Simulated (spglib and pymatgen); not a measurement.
Film: PrMg2Ni9, R-3m, hexagonal axes (No. 166), a = b = 4.8601 Å, c = 23.4372 Å, α = β = 90.00°, γ = 120.00°.

Substrate: SrTiO3, Pm-3m (No. 221), a = b = c = 3.9127 Å, α = β = γ = 90.00°; face (111).

Q: Find a small coincidence cell for low-index faces of PrMg2Ni9 on SrTiO3 (111), and its misfit.

A: Several could match; the one computed here: lattice matching after Zur and McGill, cells up to 250 Å², about 3 % in length and 1 % in angle, strain as put on the film; geometry alone, chemistry at the interface ignored.

```json
[
 {"film face": "(001)", "film meshes": "4", "substrate meshes": "3", "area (Å²)": "79.5", "side 1 (Å)": "9.58", "side 2 (Å)": "9.58", "angle (°)": "60.0", "strain 1 (%)": "-1.4", "strain 2 (%)": "-1.4"},
 {"film face": "(100)", "film meshes": "none", "substrate meshes": "–", "area (Å²)": "–", "side 1 (Å)": "–", "side 2 (Å)": "–", "angle (°)": "–", "strain 1 (%)": "–", "strain 2 (%)": "–"},
 {"film face": "(110)", "film meshes": "none", "substrate meshes": "–", "area (Å²)": "–", "side 1 (Å)": "–", "side 2 (Å)": "–", "angle (°)": "–", "strain 1 (%)": "–", "strain 2 (%)": "–"},
 {"film face": "(012)", "film meshes": "4", "substrate meshes": "6", "area (Å²)": "159.1", "side 1 (Å)": "9.58", "side 2 (Å)": "16.60", "angle (°)": "90.0", "strain 1 (%)": "-0.4", "strain 2 (%)": "-1.1"}
]
```

SrTiO3: Coordinates from mp-5229 of the Materials Project (computed, not measured).

Coordinates from mp-568529 of the Materials Project (computed, not measured). Analysis: spglib and pymatgen, 0.01 Å.
